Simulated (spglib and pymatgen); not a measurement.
Space group Pm-3m (No. 221); a = 4.041 Å, b = 4.041 Å, c = 4.041 Å, α = 90.00°, β = 90.00°, γ = 90.00°

```json
[
 {"atom": "Zn", "site": "1a", "symmetry": "m-3m", "x": "0.0000", "y": "0.0000", "z": "0.0000"},
 {"atom": "Ag", "site": "3c", "symmetry": "4/mm.m", "x": "0.0000", "y": "0.5000", "z": "0.5000"}
]
```

Q: Describe the stacking of atomic layers parallel to (211) and the surface mesh of an ideal cut.

A: Surface mesh 5.715 Å × 7.000 Å, angle 90.0°, area 40.01 Å². The stacking repeats (up to a lateral shift) every 1.650 Å. Layers (atoms within 0.1 Å grouped), per mesh:

```tsv
layer	height (Å)	atoms	gap to next (Å)
1	0.00	Ag2	0.82
2	0.82	Zn Ag	0.82
```

Structure: Materials Project mp-864794, relaxed with DFT. Worked out with spglib and pymatgen to 0.01 Å.
